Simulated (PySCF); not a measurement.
Gas-phase reaction: SeF6 + 3 Si → SiSe + 2 SiF3

Method: PySCF energies plus ideal-gas RRHO corrections (1 bar). † marks an energy on the PBE0/def2-TZVP geometry and frequencies; other levels use their own. CCSD(T) freezes the core. Open shells (unrestricted): Si (multiplicity 3, electronic degeneracy 9), SiF3 (multiplicity 2); the rest are closed-shell singlets. Spin-orbit splitting is ignored; it lowers the true energy and changes the entropy of Si. Se: all electrons, no relativistic terms. CCSD(T) isn't extrapolated to the basis-set limit. The harmonic model lacks anharmonicity and excited electronic states, which grow with temperature; levels with a mode under 35 cm⁻¹ are left out.

```json
[
 {"level": "CCSD(T)/def2-SVP†", "ΔE electronic, kJ": "-1897", "ΔH°(298 K), kJ": "-1897", "ΔS°(298 K), J/K": "-19", "ΔG°(1600 K), kJ": "-1839"},
 {"level": "PBE/def2-SVP", "ΔE electronic, kJ": "-1876", "ΔH°(298 K), kJ": "-1876", "ΔS°(298 K), J/K": "-20", "ΔG°(1600 K), kJ": "-1815"},
 {"level": "PBE0/def2-QZVP†", "ΔE electronic, kJ": "-1983", "ΔH°(298 K), kJ": "-1983", "ΔS°(298 K), J/K": "-19", "ΔG°(1600 K), kJ": "-1925"},
 {"level": "r2SCAN/def2-TZVP†", "ΔE electronic, kJ": "-2003", "ΔH°(298 K), kJ": "-2003", "ΔS°(298 K), J/K": "-19", "ΔG°(1600 K), kJ": "-1945"},
 {"level": "ωB97M-V/def2-TZVP†", "ΔE electronic, kJ": "-2004", "ΔH°(298 K), kJ": "-2004", "ΔS°(298 K), J/K": "-19", "ΔG°(1600 K), kJ": "-1946"}
]
```
ΔH° is lowest at ωB97M-V/def2-TZVP† and highest at PBE/def2-SVP. No reference value is set beside these.
